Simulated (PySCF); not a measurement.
Gas-phase reaction: CH3Cl + HCl = CH2Cl2 + H2

Method: PySCF energies (xtb for GFN2) plus ideal-gas RRHO corrections (1 bar). Table values come from the NASA 1993 polynomials. † marks an energy on the PBE0/def2-TZVP geometry and frequencies; other levels use their own. CCSD(T) freezes the core. 6-31G* has spherical d functions here. All species are closed-shell singlets. CCSD(T) isn't extrapolated to the basis-set limit; its ΔH°(298 K) is 92.0 kJ in def2-SVP and 84.7 kJ in def2-TZVPP. The harmonic model lacks anharmonicity and excited electronic states, which grow with temperature; levels with a mode under 35 cm⁻¹ are left out.

log10 K (1 bar standard state):

```tsv
T (K)	table	CCSD(T)/def2-TZVPP†	GFN2-xTB	HF/6-31G*
500	-9.2	-9.9	-8.8	-11.0
1000	-4.9	-5.2	-4.6	-5.8
1800	-2.9	-3.0	-2.6	-3.4
2000	-2.6	-2.8	-2.4	-3.1
2500	-2.1	-2.3	-1.9	-2.5
```
Ten kJ in ΔG° is worth 1.04 decades in K at 500 K and 0.21 at 2500 K.
